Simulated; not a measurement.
# How AgS (hypothetical, Fm-3m) expands on warming, part 3 of 3

Wanted: α(T), C_P(T) and B(T) of AgS (hypothetical) in the quasi-harmonic approximation. The crystal structure is hypothetical: it was made by swapping elements on a known structure type.

DFT PBEsol, scalar-relativistic, plane waves, PAW.

So far. Step 2 (Probe on a coarse mesh): The start is under 39 GPa at this level and looks like a metal on this mesh. Step 5 (Tight relaxation): The residual pressure is -0.0020 GPa, small enough for phonons. The relaxed cell has a = 5.179 Å (conventional setting).

### 8. Phonons of the refused cell

The study refused this cell, so its phonons are run alone to see which modes are imaginary.

input.yaml

```yaml
crystal:
  lattice:
    - [0.0, 2.5894775758, 2.5894775758]
    - [2.5894775758, 0.0, 2.5894775758]
    - [2.5894775758, 2.5894775758, 0.0]
  atoms:
    - { symbol: Ag, position: [0.0, 0.0, 0.0] }
    - { symbol: S, position: [0.5, 0.5, 0.5] }
kpoints:
  mp_grid: { grid: [16, 16, 16] }
hamiltonian:
  xc: pbesol
scf:
  occupations: { method: methfessel_paxton, width: 0.2 }
output:
  eigenvalues: true
phonons:
  method: dfpt
  qmesh: [4, 4, 4]
  temperatures: { t_max: 1000, t_step: 50 }
  qpath:
    path:
      - [[0.0, 0.0, 0.0], [0.5, 0.0, 0.5], [0.625, 0.25, 0.625]]
      - [[0.375, 0.375, 0.75], [0.0, 0.0, 0.0], [0.5, 0.5, 0.5], [0.5, 0.25, 0.75], [0.5, 0.0, 0.5]]
    npoints: 10
```

Command:

```sh
dft run input.yaml --threads 4 --pin off --max-ram 8192MiB --backend cpu --events-out ev --progress --plain --runs-dir out
```

Numbers of over 12 decimals in the logs are rounded to 6 here.

Log:

```text
[...]
Crystal: 2 atoms, lattice volume = 34.727 Å³
Basis set: ecut = 420 eV, 645 PW (Γ), exchange–correlation on 50×50×50 points (8 copies of the dense FFT grid, shifted against one another)
Bands: 17, of which v1, the nominal top of the filled ones, is band 13 counted from 1 (12 counted from 0)
Symmetry: 48 space group operations
k-points: 145 of 4096
[...]
SCF iter   1: F=—  HF=-8407.127473 eV  |F-HF|=—  |Δ(HF+E_count)|=         —  Δρ=6.88e-3  dr2=1.63e-2  ethr=1.77e-3  ⟨swp⟩=5.0  Hψ=11827  notcnv=0
[...]
SCF iter   9: F=-8407.121978 eV  HF=-8407.121978 eV  |F-HF|=0.00e0  |Δ(HF+E_count)|=    0.00e0  S|Δr|=    0.00e0  Δρ=5.53e-8  dr2=8.24e-13  ethr=1.00e-12  ⟨swp⟩=5.1  Hψ=9347  notcnv=0
SCF 1 converged in 9 iterations: F = -8407.121978 eV  dr2 = 8.24e-13
[...]
phonons: the bands overlap, so this run is a metal and interpolates without the dipole-dipole term. If the crystal is really an insulator or semiconductor, its LO-TO splitting is missing
NSCF: frozen V_eff on 145 k-points
[...]
DFPT response loops at q = (0, 0, 0) (fractional): preconditioner auto → Kerker (q_TF=auto, 2.583 Å⁻¹) (partly filled bands, converged f_vac=0.000); β = 1.00, the filter's whole step (`scf.mixing.beta` (0.50) is not read by the response loops under this deck's `scf.mixing.preconditioner`; to damp them name `kerker` or `kerker_dos`, under which they read `scf.mixing.beta`, and type it under 1.00, their step now; both keys bind the ground state too); Broyden in place of MSR1
[...]
SCF converged after 9 iterations
[...]
Free energy (F): -8407.121978 eV
[...]
Internal energy: -8407.122679 eV  (E = F + TS)
E sigma→0 (E₀):  -8407.122153 eV
Entropy (-TS):   0.000701 eV (0.351 meV/atom)
Fermi energy:    11.947885 eV
[...]
--- Band table (eV; the first three rows and the last of 145) ---
  k-point 0: bands = [... 9 lower, 7.6316, 10.8059, 10.8059, 10.8059, 14.5776, 22.1060, 22.1060, 22.1060]
  k-point 1: bands = [... 9 lower, 7.6485, 10.5592, 10.9102, 10.9102, 14.8703, 21.5690, 22.0777, 22.0777]
  k-point 2: bands = [... 9 lower, 7.7063, 10.0285, 11.1894, 11.1894, 15.5378, 20.7554, 21.8890, 21.8890]
  k-point 144: bands = [... 9 lower, 8.7923, 9.0720, 9.0720, 10.0027, 17.1237, 20.0554, 20.1916, 20.1916]
--- Phonons (Γ-DFPT): 2 representative perturbations + reference (Σ response iterations 6) ---
  ASR residual: 4.234e-5 → 0.000e0 eV/Å²; symmetrization residual: 2.812e-6 eV/Å²
  ASR residual per site (eV/Å²): 4.23e-5 6.23e-6
  Γ frequencies (cm⁻¹): 0.00 0.00 0.00 241.71 241.71 241.71
--- Phonons (arbitrary-q DFPT): 8 irreducible q on the 4×4×4 mesh ---
  q = [0.0000, 0.0000, 0.0000] (star 1, of the zone-centre solve; hermiticity 1.06e-6, symmetrization 3.96e-13): -0.00 -0.00 -0.00 241.71 241.71 241.71
  q = [0.0000, 0.0000, 0.2500] (star 8, 2 solved perturbations on 2176 of 4096 k-point pairs; hermiticity 9.19e-7, symmetrization 1.67e-12): 58.85 58.85 106.76 185.23 185.23 223.22
[...]
q = [0.0000, 0.2500, 0.2500] (star 6, 4 solved perturbations in 3616 linear systems a pass and spin channel, the states on 1160 of 4096 k-point pairs; hermiticity 1.38e-6, symmetrization 4.78e-13): 43.06 43.06 101.27 132.31 241.36 241.36
[...]
sum rule: each row above includes the acoustic sum rule's correction from the zone centre's row sums; it moved no ω² by more than (0.33 cm⁻¹)²
  mesh force constants: q→R imaginary residual 6.31e-18; ASR residual 4.234e-5 → 0.000e0 eV/Å²; symmetrization residual 4.441e-15 eV/Å²
  interpolated dispersion: 62 rows × 6 modes
  density of states and harmonic sums: on the 24×24×24 q-mesh, interpolated from the force constants of a 4×4×4 supercell (no non-analytic term)
  largest difference from the sums on the solved wave vectors: F 5.53e-2 eV, S 7.05e-5 and C_V 1.80e-5 eV/K
  zero-point energy: 0.052865 eV/cell   skipped modes (ω ≤ 0): 84, of them read as no rigid motion or as one in doubt: 81 (1.826e-1 modes/cell left out, lowest -90.22 cm⁻¹)   left out of the sums: 3.05e-2 of the cell's modes: C_V's classical limit lies that fraction below 3 k_B per atom; for a crystal, a wire or a layer, F and S can be off by more, and a phonons.interpolated_qmesh denser along its periods is the remedy for the sampling
```

It took 14 min on 4 threads of Arm Neoverse N1, shared host; peak memory 4.6 GiB.

This step gave:

```yaml
gamma_frequencies: 0, 0, 0, 241.7, 241.7, 241.7 cm⁻¹ (negative: imaginary)
lowest_frequency_on_the_path: -86.56 cm⁻¹
point_group: m-3m
highest_frequency: 273.3 cm⁻¹
```

No LO-TO term. Phonon branches along the path, in cm⁻¹:

```
    point  branch 1  branch 2  branch 3  branch 4  branch 5  branch 6
        Γ         0         0         0       242       242       242
  halfway        43        43       101       132       241       241
        X        65        65       102       257       257       272
  halfway        69        78       102       245       246       273
        U        71       100       105       205       221       270
jump to K        71       100       105       205       221       270
  halfway       -46        49       124       125       189       238
        Γ         0         0         0       242       242       242
  halfway        59        59       107       185       185       223
        L       -82       -82       117       117       148       233
  halfway        70        96       127       132       199       242
        W        86        86       114       126       254       254
  halfway        71        86       101       211       256       271
        X        65        65       102       257       257       272
```

The phonon branches as a text plot (rows in cm⁻¹):

```
    266 |           ********                                *****
    251 |       ********    *     ***                  **********
    236 |*******        *    *****   ******    ******** *
    221 |                **         *     *****        *      *
    206 |  *     *        **     ***       *          *
    191 |                   ***** **        *                *
    176 |   *                                        *      *
    161 |       *          *     *           *
    146 |                                      ******
    131 |    ***            *****             **    ********
    116 |                  * ***             *  *****    ***
    101 |    ***************     *          *         **    *****
     86 |   *           *   *     **       *        ** ***** **
     71 |         *********  **           *           *     *****
     56 |  *    **         *   ** ***      ***       *
     41 |    ***                 ****    **   *
     26 | ***                       **  **         *
     11 | *                          *  *
     -4 |*                            **
    -19 |                                           *
    -34 |                   *                  *
    -49 |                       *
    -64 |                                         **
    -79 |                    ***                ***
         Γ           X  U|K            Γ         L        W     X
```

Tetrahedra on 24 24 24, mean over bins of 5 cm⁻¹. Table of phonon density of states by wavenumber; read off at these points:

```
wavenumber (cm⁻¹)  phonon density of states (1/cm⁻¹/cell)
              -92                                       0
              -78                                 0.00168
              -58                                 0.00286
              -42                                 0.00209
              -22                                 0.00175
               -8                                 0.00179
               12                                 0.00227
               28                                 0.00505
               48                                  0.0204
               62                                  0.0251
               72                                  0.0500
               82                                  0.0226
               98                                  0.0319
              108                                  0.0469
              118                                  0.0412
              132                                  0.0276
              138                                  0.0408
              152                                  0.0130
              168                                 0.00983
              188                                  0.0158
              202                                  0.0152
              222                                  0.0169
              238                                  0.0526
              258                                  0.0205
              272                                 0.00433
```

No LO-TO term. Modes at Γ, with each element's share of the kinetic energy:

```
mode  frequency (cm⁻¹)  symmetry  Ag %  S %
   1               0.0       T1u    77   23
   2               0.0       T1u    77   23
   3               0.0       T1u    77   23
   4             241.7       T1u    23   77
   5             241.7       T1u    23   77
   6             241.7       T1u    23   77
```

Displacements in mode 4 (241.7 cm⁻¹), the largest set to 1:
```
Ag1  0.00  0.08 -0.30
S2   0.00 -0.26  1.00
```

Lowest modes at the softest wavevector of the mesh; phase exp(i q.(R + tau)). Modes at q = (0.250, -0.250, 0.000), with each element's share of the kinetic energy (negative means imaginary):

```
mode  frequency (cm⁻¹)  Ag %  S %
   1             -90.2     1   99
   2              68.5    84   16
   3             119.2    99    1
   4             137.3   100    0
   5             185.9     0  100
   6             239.9    16   84
```

Displacements in mode 1 (-90.2 cm⁻¹), the largest set to 1, in the home cell:
```
Ag1 -0.07 -0.07  0.00
S2   1.00  1.00  0.00
```

Displacements in mode 2 (68.5 cm⁻¹), the largest set to 1, in the home cell:
```
Ag1 0.00 0.00 1.00
S2  0.00 0.00 0.81
```

The modes has structure finer than the step of the table below, so its rows give means over 10 cm⁻¹, whole bins alone (the curve runs from -99 to 292 cm⁻¹). Peaks (cm⁻¹: height): Ag 72.9: 0.0350, 109.8: 0.0359, 136.8: 0.0267, 239.9: 0.00773; S -57.2: 0.00597, 53.3: 0.0113, 109.8: 0.0109, 185.9: 0.0151, 203.1: 0.0156, 239.9: 0.0443.

Phonopy on the run's constants, 19x19x19 mesh, Gaussian sigma 2.8 cm⁻¹. Modes against wavenumber; means over each step; values in 1/cm⁻¹/cell:

```
wavenumber (cm⁻¹)       Ag        S
              -90   2.9e-6   4.2e-4
              -80   2.4e-5  0.00171
              -70   6.6e-5  0.00309
              -60   1.6e-4  0.00394
              -50   1.5e-4  0.00312
              -40   2.1e-4  0.00176
              -30   2.2e-4  0.00145
              -20   8.7e-5   5.0e-4
              -10   5.4e-5   2.6e-4
                0   7.1e-5   2.5e-4
               10   3.5e-4   9.8e-4
               20  0.00102  0.00116
               30  0.00350  0.00303
               40  0.00822  0.00609
               50   0.0132  0.00982
               60   0.0166  0.00830
               70   0.0301  0.00964
               80   0.0233  0.00756
               90   0.0194  0.00567
              100   0.0276  0.00682
              110   0.0331  0.00932
              120   0.0256  0.00563
              130   0.0232  0.00427
              140   0.0234  0.00509
              150   0.0101  0.00571
              160  0.00441  0.00570
              170  0.00280  0.00563
              180  0.00348   0.0104
              190  0.00218   0.0105
              200  0.00287   0.0135
              210  0.00259   0.0123
              220  0.00272   0.0139
              230  0.00444   0.0291
              240  0.00692   0.0411
              250  0.00491   0.0313
              260  0.00207   0.0149
              270   6.4e-4  0.00575
              280   4.1e-5   3.9e-4
```

The lowest solved frequency is -90.2 cm⁻¹, so the cell is unstable here and gives no valid free energy.

### 9. Outcome

* lowest frequency at the solved wavevectors: -90.2 cm⁻¹

What this shows: With imaginary harmonic modes at the relaxed cell the quasi-harmonic free energy is undefined, so no expansion is obtained for this phase at this level. The softest solved mode is 90i cm⁻¹ at q = (0, 0.25, -0.25), and 2 of 8 solved wavevectors carry a mode beyond 8i cm⁻¹. In a metal soft modes also hang on the k-mesh and the smearing, which were not converged here. The PAW files were made for PBE and are used here under another functional, for which the program regenerates the frozen cores. The cell has an odd number of electrons and the run has no spin polarisation, so it is forced to be a metal; the real compound may order or distort.

[Logs are printed without paths, hosts, clocks, repeated set-up lines and the standing remarks that a program may print on its own settings, such as how far it seeks lower states.]

[Hosts, paths, dates, database ids (printed as entryN), source tags and the programs' standing remarks are cut or masked in the printed files.]

[A step with changed settings may run another functional than the one named; its input shows which.]

[Pressures of single members of a volume series are the stress at the run's cutoff; with an incomplete basis they can lie off −dE/dV of the same runs, and they are not shown converged.]
